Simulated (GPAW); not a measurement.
# How 11 slabs and layers screen a field along the normal

A field along the normal induces a dipole p = αE. Dividing α by ε0 and the area gives a length. How does it compare with the thickness of the slab?

Set-up. GPAW 26.7.0, plane waves, PAW setups, PBE, a dipole layer in the vacuum; atoms fixed at places relaxed without an applied field with GPAW; α from a line through fields up to ±0.2 V/Å.

What came out:

```
                     slab  outer nuclei apart (Å)  α/(ε0 A) (Å)  difference (Å)  gap on the mesh
        1T-CrO2 monolayer                    1.97          3.11           +1.14               no
        1T-PdS2 monolayer                    2.49          4.51           +2.02              yes
       1T-IrSe2 monolayer                    2.60          4.98           +2.38               no
       2H-CrOSe monolayer                    2.73          4.52           +1.78               no
       1T-CaCl2 monolayer                    2.80          3.56           +0.76              yes
      1T-PbClBr monolayer                    3.16          4.32           +1.16              yes
       1T-SnSTe monolayer                    3.32          5.53           +2.21               no
  H-GaN-H chair monolayer                    3.35          3.47           +0.13              yes
H-GaAs-Cl chair monolayer                    4.57          4.89           +0.32              yes
    V2COS MXene monolayer                    4.92          6.49           +1.57               no
         WSi2P4 monolayer                    9.46         11.29           +1.82              yes
```

**Answer.** The polarisable thickness runs from 3.11 to 11.29 Å. In the 5 slabs without a gap it exceeds the distance between the outer nuclei by 1.14 to 2.38 Å; for a full screen half of that is the mean height of the two image planes over the outer atoms. In the 6 gapped layers the excess is +0.13 to +2.02 Å. A dielectric of thickness t gives t(1 − 1/ε). By hand for WSi2P4 monolayer: a field of 0.1 V/Å induces ε0 × 0.1 V/Å × 11.29 Å = 6.24×10⁻³ e Å per Å² of area, and a potential step of 1.13 V.

What the numbers leave out: This is the electronic response alone; ions that move would add to it in polar layers. A slab counts as gapped where its nearest levels on the mesh lie over 0.4 eV apart, which misjudges narrow gaps and semimetals. Only 2 of the runs were spin-polarised; the others may miss a magnetic state. Spin-polarised runs started from parallel moments; another order may lie lower. Layers with unlike faces were relaxed with their cell in a fully periodic cell without the dipole layer, so their atoms felt a small spurious field. A layer with an odd electron count is metallic without spin polarisation whatever its true state.

Measured cost of this study's runs, whether or not they are used above (GPAW), on shared hosts:

| run | level | formula | atoms | k-mesh | cutoff | hardware | runs | wall time |
| --- | --- | --- | --- | --- | --- | --- | --- | --- |
| relaxation | PBE, spin-polarised | CrO2 | 3 | 12×12 | 600 eV | 1 thread of AMD EPYC 9B45 (Zen 5) | 1 | 1.9 min |
| whole script | PBE, spin-polarised | CrO2 | 3 | 12×12 | 500 eV | 1 thread of AMD EPYC 9B45 (Zen 5) | 8 | 15 to 58 s each |
| relaxation | PBE | PdS2; GaAsHCl | 3 to 4 | 9×9 | 600 eV | 1 thread of Arm Neoverse V2 | 2 | 5.7 to 6.1 min each |
| whole script | PBE | PdS2; GaAsHCl | 3 to 4 | 9×9 | 400 eV to 500 eV | 1 thread of Arm Neoverse V2 | 16 | 26 s to 2 min each |
| relaxation | PBE | IrSe2; CrSeO | 3 | 9×9 to 12×12 | 600 eV | 1 thread of Intel Xeon Platinum 8259CL at 2.50GHz (Skylake/Cascade Lake) | 2 | 5 to 6.5 min each |
| whole script | PBE | IrSe2; CrSeO | 3 | 9×9 to 12×12 | 400 eV to 500 eV | 1 thread of Intel Xeon Platinum 8259CL at 2.50GHz (Skylake/Cascade Lake) | 16 | 33 s to 2.9 min each |
| relaxation | PBE | CaCl2 | 3 | 9×9 | 600 eV | 1 thread of AMD EPYC 7B13 (Zen 3) | 1 | 3.7 min |
| whole script | PBE | CaCl2 | 3 | 9×9 | 400 eV | 1 thread of AMD EPYC 7B13 (Zen 3) | 8 | 14 to 33 s each |
| relaxation | PBE | PbBrCl | 3 | 9×9 | 600 eV | 1 thread of Intel Xeon at 2.80GHz (Skylake/Cascade Lake) | 1 | 16 min |
| whole script | PBE | PbBrCl | 3 | 9×9 | 400 eV | 1 thread of Intel Xeon at 2.80GHz (Skylake/Cascade Lake) | 8 | 43 s to 1.9 min each |
| relaxation | PBE | SnTeS; GaH2N; Si2P4W | 3 to 7 | 9×9 to 12×12 | 600 eV | 1 thread of Arm Neoverse V1 | 3 | 96 s to 18 min each |
| whole script | PBE | SnTeS; GaH2N; Si2P4W | 3 to 7 | 9×9 to 12×12 | 400 eV to 500 eV | 1 thread of Arm Neoverse V1 | 24 | 16 s to 3.8 min each |
| relaxation | PBE, spin-polarised | V2CSO | 5 | 12×12 | 600 eV | 1 thread of Arm Neoverse V2 | 1 | 34 min |
| whole script | PBE, spin-polarised | V2CSO | 5 | 12×12 | 500 eV | 1 thread of Arm Neoverse V2 | 8 | 3.1 to 12 min each |

[Logs are printed without paths, hosts, clocks, repeated set-up lines and the standing remarks that a program may print on its own settings, such as how far it seeks lower states.]
